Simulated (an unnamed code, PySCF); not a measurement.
Bond stretch in Al2, triplet.

- UCCSD(T) = CCSD(T) on UHF/cc-pVTZ, frozen core in the unnamed code
- NEVPT2 = SC NEVPT2 on CASSCF(6,8)/cc-pVTZ, frozen core in the unnamed code
- UHF/LANL2DZ = unrestricted Hartree-Fock/LANL2DZ, with its core potentials past Ne in PySCF 2.14.0
- NEVPT4(SD) = unnamed code with FIC NEVPT4(SD) on CASSCF(6,8)/cc-pVTZ, frozen core

Energies are in kJ/mol, each relative to the lowest point of its own curve between 2.64 and 3.26 Å, where full CI is lowest.

```
R / Å  UCCSD(T)  NEVPT2  UHF/LANL2DZ  NEVPT4(SD)
-----  --------  ------  -----------  ----------
2.64        1.6     2.6          8.1         1.8
2.74        0.0     0.0          1.9         0.0
2.88        3.8     2.5          0.0         3.5
3.07       15.8     [?]          5.9        14.9
3.26       31.7    27.4         17.0        30.0
3.51       56.8    47.9         29.4        51.0
3.87        [?]    74.8         40.5        77.7
4.26      109.3    96.5          [?]        98.7
4.77      121.1       —         52.2           —
5.33      126.5       —          [?]           —
6.00        [?]       —         57.0           —
7.06      130.8       —         58.1           —
8.29      131.4       —          [?]           —
```

Question: Some entries are withheld; supply them.

Answer: 
- 3.07, NEVPT2: 12.9
- 3.87, UCCSD(T): 88.8
- 4.26, UHF/LANL2DZ: 47.2
- 5.33, UHF/LANL2DZ: 55.3
- 6.00, UCCSD(T): 129.3
- 8.29, UHF/LANL2DZ: 58.5

A dash means that the run gave no value there, or that the column was ended at a point which the program doubted or which failed a test of continuity chosen for this set; such a test can also cut sound points.

The scan ran from 1.75 to 8.29 Å; beyond the distances shown full CI changes its symmetry label.
